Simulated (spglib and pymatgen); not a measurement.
```yaml
crystal:
  lattice:
    - [3.86891, 0.00000, 0.00000]
    - [0.00000, 3.86891, 0.00000]
    - [0.00000, 0.00000, 7.58159]
  atoms:
    - { symbol: Ba, position: [0.50000, 0.50000, 0.00000] }
    - { symbol: Gd, position: [0.50000, 0.50000, 0.50000] }
    - { symbol: Co, position: [0.00000, 0.00000, 0.73949] }
    - { symbol: Co, position: [0.00000, 0.00000, 0.26051] }
    - { symbol: O, position: [0.00000, 0.00000, 0.00000] }
    - { symbol: O, position: [0.00000, 0.50000, 0.69243] }
    - { symbol: O, position: [0.00000, 0.50000, 0.30757] }
    - { symbol: O, position: [0.50000, 0.00000, 0.69243] }
    - { symbol: O, position: [0.50000, 0.00000, 0.30757] }
```

Q: Compute the reciprocal basis b1, b2, b3 (a_i·b_j = 2π δ_ij).

A: rows in 1/Å:
```
1.6240  0.0000  0.0000
0.0000  1.6240  0.0000
0.0000  0.0000  0.8287
```

Zone volume 2.186 Å⁻³.

Q: Reduce the Γ-centred 10×10×6 Monkhorst–Pack mesh by symmetry and time reversal: how many points are left?

A: 84 of 600.

Coordinates from mp-1080062 of the Materials Project (computed, not measured). By spglib and pymatgen, symprec 0.01 Å.
